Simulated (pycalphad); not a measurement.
# Effect of Cu content in Al-Cu

CALPHAD calculation (pycalphad, COST 507 light-alloy database (1999)), 1 atm. These are 1990s assessments: newer ones move some temperatures and phases. Phase fractions are per mole of atoms. Diffusion is slow at the low end, where real alloys seldom reach equilibrium.

Q: One of these alloys has its liquidus at 897 K, its solidus at 821 K, and holds fcc 0.82, ALCU_THETA 0.18 at 425 K. Which?
(A) Al-6.09Cu (at.%)
(B) Al-3.04Cu (at.%)
(C) Al-0.51Cu (at.%)
(D) Al-4.06Cu (at.%)
(E) Al-2.03Cu (at.%)

A: A, Al-6.09Cu (at.%). The others: Al-0.51Cu (at.%), liquidus 930, solidus 903; Al-2.03Cu (at.%), liquidus 921, solidus 835; Al-3.04Cu (at.%), liquidus 915, solidus 821; Al-4.06Cu (at.%), liquidus 909, solidus 821

Database names, with the compositions (at.%) that they take in these runs: ALCU_THETA: Al 67 Cu 32.
